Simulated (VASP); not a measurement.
# TlBi2: input slips in a relaxation and what they do, part 2 of 2

Some relaxations of TlBi2 get a fault in the input on purpose. Which of them show, and how? The starting structure is a computed structure from the Materials Project. The first relaxation on each setting starts from this cell expanded by 3 % in volume.

VASP 6.6.1.

Results so far: reference 30.54 Å³ an atom; a k mesh far too coarse 30.60 Å³ an atom; the cell held fixed (ISIF = 2) 32.88 Å³ an atom.

### 5. Relaxation with a cutoff far too low

Level of this step: PBEsol; plane waves and PAW (Bi_d, Tl_d) (VASP).

A slip made on purpose: a cutoff far too low. Against step 2 the input has PREC = Normal and ENCUT = 130 (also changed: NELM).

INCAR reads:

```
SYSTEM = TlBi2
PREC = Normal
ENCUT = 130
EDIFF = 1E-06
NELM = 60
ISMEAR = 1
SIGMA = 0.15
LREAL = .FALSE.
ALGO = Normal
GGA = PS
NBANDS = 27
LORBIT = 11
LWAVE = .FALSE.
LCHARG = .FALSE.
KPAR = 2
IBRION = 2
NSW = 50
ISIF = 3
EDIFFG = -0.004
```

POSCAR reads:

```
TlBi2
1.0
    5.7651896096      0.0000000000      0.0000000000
   -2.8825948048      4.9928006596      0.0000000000
    0.0000000000      0.0000000000      3.4273593058
Bi Tl
2 1
Direct
    0.3333333333      0.6666666667      0.5000000000
    0.6666666667      0.3333333333      0.5000000000
    0.0000000000      0.0000000000      0.0000000000
```

KPOINTS reads:

```
Automatic mesh
0
Gamma
8 8 10
0 0 0
```

The projector-augmented-wave data sets are Bi_d and Tl_d (PBE family, release 64).

Launch:

```bash
mpirun -np 2 vasp_std
```

The program printed:

```text
[... set-up lines as in an earlier step ...]
 entering main loop
       N       E                     dE             d eps       ncg     rms          rms(c)
DAV:   1     0.175302113150E+03    0.17530E+03   -0.12611E+04  4351   0.513E+02
DAV:   2     0.327223601874E+02   -0.14258E+03   -0.13988E+03  3695   0.190E+02
DAV:   3     0.292762425211E+02   -0.34461E+01   -0.34006E+01  3517   0.266E+01
DAV:   4     0.292512876206E+02   -0.24955E-01   -0.24944E-01  3349   0.195E+00
[...]
DAV:  13     0.367425535478E+02   -0.50900E-05   -0.16500E-07  1677   0.208E-03    0.107E-01
DAV:  14     0.367425525127E+02   -0.10351E-05   -0.25208E-08  1659   0.745E-04    0.107E-01
DAV:  15     0.367425521005E+02   -0.41214E-06   -0.24912E-09  1644   0.265E-04
   1 F= 0.36742552E+02 E0= 0.36744402E+02  d E =0.367426E+02
[...]
-----------------------------------------------------------------------------
|                                                                             |
|     EEEEEEE  RRRRRR   RRRRRR   OOOOOOO  RRRRRR      ###     ###     ###     |
[...]
|     E        R   R    R   R    O     O  R   R                               |
|     E        R    R   R    R   O     O  R    R      ###     ###     ###     |
|     EEEEEEE  R     R  R     R  OOOOOOO  R     R     ###     ###     ###     |
|                                                                             |
|     Orbital orthonormalization failed in the inversion of matrix            |
|     LAPACK: Routine ZPOTRF failed! kpoint: 1 spin: 1                        |
|                                                                             |
|     Possible solutions for this issue are:                                  |
|     - Please check whether the atoms are too close to each other.           |
|     - Decreasing POTIM might help during relaxations or MDs.                |
|     - Deleting CHGCAR or WAVECAR if incompatible with the structure.        |
|     - Try calculating without symmetrizing (ISYM = 0 or ISYM = -1).         |
|     - As last resort: using a different PAW for some of the atoms.          |
|                                                                             |
|       ---->  I REFUSE TO CONTINUE WITH THIS SICK JOB ... BYE!!! <----       |
|                                                                             |
 -----------------------------------------------------------------------------

1
1
```

It took 5 s on 2 MPI ranks of Intel Xeon 6975P-C (Granite Rapids), shared host.

VASP stopped with this message: “Orbital orthonormalization failed in the inversion of matrix LAPACK: Routine ZPOTRF failed! kpoint: 1 spin: 1”.

### 6. Relaxation with too few ionic steps

A slip made on purpose: too few ionic steps. Against step 2 the input has NSW = 2 (also changed: NELM).

Changes to INCAR since step 5:

```diff
@@ -1,4 +1,4 @@
 SYSTEM = TlBi2
-PREC = Normal
-ENCUT = 130
+PREC = Accurate
+ENCUT = 450
 EDIFF = 1E-06
@@ -16,3 +16,3 @@
 IBRION = 2
-NSW = 50
+NSW = 2
 ISIF = 3
```

POSCAR is that of step 5.

KPOINTS is that of step 5.

Launch:

```bash
mpirun -np 2 vasp_std
```

The program printed:

```text
[... set-up lines as in an earlier step ...]
 entering main loop
       N       E                     dE             d eps       ncg     rms          rms(c)
[... 11 cycles as in an earlier step ...]
   1 F= -.11248138E+02 E0= -.11247708E+02  d E =-.112481E+02
[...]
N       E                     dE             d eps       ncg     rms          rms(c)
DAV:   1    -0.156781591415E+02   -0.44300E+01   -0.10412E+02  3459   0.112E+02    0.112E+01
DAV:   2    -0.118700741478E+02    0.38081E+01   -0.91120E+00  3439   0.344E+01    0.411E+00
DAV:   3    -0.113124548714E+02    0.55762E+00   -0.23072E+00  3792   0.174E+01    0.141E+00
DAV:   4    -0.113147618894E+02   -0.23070E-02   -0.10363E-01  3783   0.199E+00    0.687E-01
DAV:   5    -0.113181006163E+02   -0.33387E-02   -0.97709E-03  3852   0.718E-01    0.258E-01
DAV:   6    -0.113191727768E+02   -0.10722E-02   -0.18437E-03  3921   0.245E-01    0.222E-02
DAV:   7    -0.113191730211E+02   -0.24423E-06   -0.83667E-05  3731   0.881E-02    0.931E-03
DAV:   8    -0.113191716477E+02    0.13733E-05   -0.64495E-06  3039   0.190E-02    0.198E-03
DAV:   9    -0.113191721462E+02   -0.49844E-06   -0.66643E-07  1679   0.808E-03
   2 F= -.11319172E+02 E0= -.11318926E+02  d E =-.710346E-01
 trial-energy change:   -0.071035  1 .order   -0.064395   -0.169425    0.040635
 step:   0.8329(harm=  0.8066)  dis= 0.00000  next Energy=   -11.322535 (dE=-0.744E-01)
```

Wall time 30 s (2 MPI ranks); peak memory 0.53 GiB.

From OUTCAR (step 6):

```text
  Total        0.4480664      0.4480664      0.4818822      0.0000000     -0.0000000      0.0000000
  in kB        7.9652169      7.9652169      8.5663555      0.0000000     -0.0000000      0.0000000
  external PRESSURE =       8.1655964 kB  Pullay stress =       0.0000000 kB

 POSITION                                       TOTAL-FORCE (eV/Angst)
 -----------------------------------------------------------------------------------
     -0.00000      3.21736      1.67561        -0.000000     -0.000000     -0.000000
      2.78632      1.60868      1.67561         0.000000      0.000000      0.000000
      5.57264      0.00000      0.00000        -0.000000      0.000000      0.000000
 -----------------------------------------------------------------------------------
    total drift:                               -0.000000      0.000000      0.000000

  FREE ENERGIE OF THE ION-ELECTRON SYSTEM (eV)
  ---------------------------------------------------
  free  energy   TOTEN  =       -11.3191721462 eV

  energy  without entropy=      -11.3184337208  energy(sigma->0) =      -11.31892600

[... 1 part as in an earlier step ...]

[... 2 further parts left out ...]
[key lines of the parts left out:]
E-fermi :   7.4673
```

The relaxation used up its 2 ionic steps (NSW) before forces and stress met EDIFFG.

### 7. All runs side by side

```tsv
run	ended	volume (Å³/atom)	change (%)	pressure left (GPa)	core minutes
reference	converged	30.54	-	0.0	5.03
a k mesh far too coarse	converged	30.601	0.2	0.0	0.38
the cell held fixed (ISIF = 2)	converged	32.885	7.68	-3.0	0.52
a cutoff far too low	stopped by VASP	-	-	-	0.167
too few ionic steps	not converged	-	-	-	1.0
```

Core minutes are wall time times ranks, summed over the relaxations behind a row (those for a bulk modulus apart), on shared hosts.

### 8. Results

```yaml
volume_of_the_reference: 30.54 Å³/atom
volume_against_the_reference_a_k_mesh_far_too_coarse: +0.20 %
volume_against_the_reference_the_cell_held_fixed: +7.68 %
run_with_a_cutoff_far_too_low: stopped by VASP
run_with_too_few_ionic_steps: not converged
```

In words: VASP stopped by itself in the run with a cutoff far too low. The run with too few ionic steps didn't converge. Finished, but with signs in the output that stand out against the reference: the cell held fixed (ISIF = 2), with the volume kept at the input's, +7.7 % from the reference (signs: a stress of up to 3.4 GPa). Finished, and of the signs looked for here (warnings, stress, forces, entropy, moments, translations away from zero, imaginary modes) none stands out against the reference by the marks set here, though the cell is off: a k mesh far too coarse, with the volume changed by +0.2 %, a by +4.0 % and c by -7.4 %. The reference was restarted once and the runs with a slip weren't, so their cells may not have settled fully. Further runs on this material are not shown.

[Lines on the potential files, build, host, timing and source positions are cut from VASP's logs without a mark.]

[Logs are printed without paths, hosts, clocks, repeated set-up lines and the standing remarks that a program may print on its own settings, such as how far it seeks lower states.]

[Hosts, paths, dates, database ids (printed as entryN), source tags and the programs' standing remarks are cut or masked in the printed files.]
